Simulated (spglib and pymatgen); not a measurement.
# Nd2S3 structure problem

```
CELL_PARAMETERS angstrom
      7.51250     0.00000     0.00000
      0.00000     4.05422     0.00000
      0.00000     0.00000    15.66628
ATOMIC_POSITIONS crystal
  Nd 0.23516 0.75000 0.54416
  Nd 0.76484 0.25000 0.45584
  Nd 0.26484 0.25000 0.04416
  Nd 0.73516 0.75000 0.95584
  Nd 0.14486 0.25000 0.79574
  Nd 0.85514 0.75000 0.20426
  Nd 0.35514 0.75000 0.29574
  Nd 0.64486 0.25000 0.70426
  S  0.00979 0.25000 0.60908
  S  0.99021 0.75000 0.39092
  S  0.49021 0.75000 0.10908
  S  0.50979 0.25000 0.89092
  S  0.35390 0.75000 0.71889
  S  0.64610 0.25000 0.28111
  S  0.14610 0.25000 0.21889
  S  0.85390 0.75000 0.78111
  S  0.37362 0.25000 0.43275
  S  0.62638 0.75000 0.56725
  S  0.12638 0.75000 0.93275
  S  0.87362 0.25000 0.06725
```

Give the reciprocal lattice vectors (with 2π) and the volume of the Brillouin zone.

rows in 1/Å:
```
0.8364  0.0000  0.0000
0.0000  1.5498  0.0000
0.0000  0.0000  0.4011
```

Zone volume 0.5199 Å⁻³.

How many irreducible k-points remain of a Γ-centred 6×8×4 mesh, with time reversal?

60 of 192.

Coordinates from mp-438 of the Materials Project (computed, not measured). By spglib and pymatgen, symprec 0.01 Å.
